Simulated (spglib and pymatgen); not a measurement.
Space group I4/mmm (No. 139); a = b = 6.401 Å, c = 5.151 Å, α = β = γ = 90.00°

| atom | site | symmetry | x | y | z |
|---|---|---|---|---|---|
| Hf | 2a | 4/mmm | 0.0000 | 0.0000 | 0.0000 |
| V | 4d | -4m2 | 0.0000 | 0.5000 | 0.2500 |
| Ga | 8h | m.2m | 0.3029 | 0.3029 | 0.0000 |

Task: Generate every atomic position in the conventional cell.

Result: 14 atoms, in fractional coordinates:

```tsv
atom	x	y	z
Hf	0.0000	0.0000	0.0000
Hf	0.5000	0.5000	0.5000
V	0.0000	0.5000	0.2500
V	0.0000	0.5000	0.7500
V	0.5000	0.0000	0.2500
V	0.5000	0.0000	0.7500
Ga	0.1971	0.1971	0.5000
Ga	0.1971	0.8029	0.5000
Ga	0.3029	0.3029	0.0000
Ga	0.3029	0.6971	0.0000
Ga	0.6971	0.3029	0.0000
Ga	0.6971	0.6971	0.0000
Ga	0.8029	0.1971	0.5000
Ga	0.8029	0.8029	0.5000
```

The structure is the DFT-relaxed one (GGA, GGA+U or r2SCAN) of Materials Project entry mp-1025167. Worked out with spglib and pymatgen to 0.01 Å.
